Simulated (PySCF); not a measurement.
PySCF job for C2HO3, SMILES O=[C]C(=O)O, multiplicity 2, IEF-PCM-PBE0/def2-SVP. Geometry optimised at ωB97X-D3(BJ)/def2-SVP. A frequency run showed that this geometry is not a minimum. The isomer is the one that the SMILES or the coordinates give; other isomers of the formula were not compared. Other conformers were not sampled.

```python
import numpy as np
from pyscf import gto, scf, dft
from pyscf.solvent import pcm

mol = gto.M(
    atom='''
    O     0.07620953    2.08145034    0.00000000
    C     0.05091433    0.91748321    0.00000000
    C    -0.10828619   -0.48612621    0.00000000
    O    -1.21393360   -1.00202414    0.00000000
    O     1.07382985   -1.14205144    0.00000000
    H     0.85538492   -2.08714013    0.00000000
    ''',
    basis='def2-SVP',
    charge=0,
    spin=1,
    max_memory=1600,
    verbose=3,
)
mf = dft.UKS(mol, xc='pbe0').density_fit(auxbasis='def2-universal-jkfit')
mf.grids.level = 3
mf.conv_tol = 1e-9
mf.max_cycle = 100
mf.kernel()
fine, coarse = mf.grids, dft.Grids(mol).set(level=1).build(with_non0tab=True)
for _ in range(3):  # follow internal instabilities
    mf.grids = coarse
    mo, _, stable, _ = mf.stability(return_status=True, nroots=4)
    mf.grids = fine
    if stable:
        break
    mf.kernel(mf.make_rdm1(mo, mf.mo_occ))
res = {}
for name, eps in {'water': 78.355, 'ethylethanoate': 5.9867, 'dimethylsulfoxide': 46.826}.items():
    s = mf.PCM()
    s.with_solvent.method, s.with_solvent.eps, s.with_solvent.lebedev_order = 'IEF-PCM', eps, 29
    s.kernel(mf.make_rdm1())
    res[name] = (s.e_tot, eps, s.dip_moment(), s.mo_energy, s.converged)
    print(f'{name}: electrostatic solvation free energy {(s.e_tot - mf.e_tot) * 627.509474:.3f} kcal/mol')
```

Program output:

```

WARN: HOMO -0.167178207732925 >= LUMO -0.167178207732924

converged SCF energy = -301.867750255716  <S^2> = 0.75564411  2S+1 = 2.0056362
<class 'pyscf.df.df_jk.DFUKS'> wavefunction is stable in the internal stability analysis

WARN: PCM is an experimental feature. It is still in testing.
Features and APIs may be changed in the future.

converged SCF energy = -301.877047147029  <S^2> = 0.75478401  2S+1 = 2.0047783
Dipole moment(X, Y, Z, Debye):  1.82665, -1.03658,  0.00000
water: electrostatic solvation free energy -5.834 kcal/mol

WARN: PCM is an experimental feature. It is still in testing.
Features and APIs may be changed in the future.

converged SCF energy = -301.874979713179  <S^2> = 0.75495821  2S+1 = 2.0049521
Dipole moment(X, Y, Z, Debye):  1.74726, -1.00074,  0.00000
ethylethanoate: electrostatic solvation free energy -4.537 kcal/mol

WARN: PCM is an experimental feature. It is still in testing.
Features and APIs may be changed in the future.

converged SCF energy = -301.87692262674  <S^2> = 0.75479422  2S+1 = 2.0047885
Dipole moment(X, Y, Z, Debye):  1.82188, -1.03433,  0.00000
dimethylsulfoxide: electrostatic solvation free energy -5.756 kcal/mol
```

Self-consistency was reached.
